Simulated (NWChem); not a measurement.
```
                  SMILES    formula  geometry optimised at
-  ---------------------  ---------  ---------------------
A  [CH3][Al]([SiH3])[Cl]  CH6AlClSi    PBE-D3(BJ)/def2-SVP
B                C1C=CO1      C3H4O    PBE-D3(BJ)/def2-SVP
C  [NH2][Sc]([NH2])[NH2]     ScN3H6          PBE0/def2-SVP
D         c1c[se]c(OC)c1    C5H6OSe          PBE0/def2-SVP
```

### Question
Rank by dipole moment, lowest first, as NWChem gives it at r2SCAN/6-31G*. Flexible species stand in one conformer each, which need not be the lowest.

### Answer
C (0.00 D), B (1.25 D), D (1.87 D), A (2.17 D)
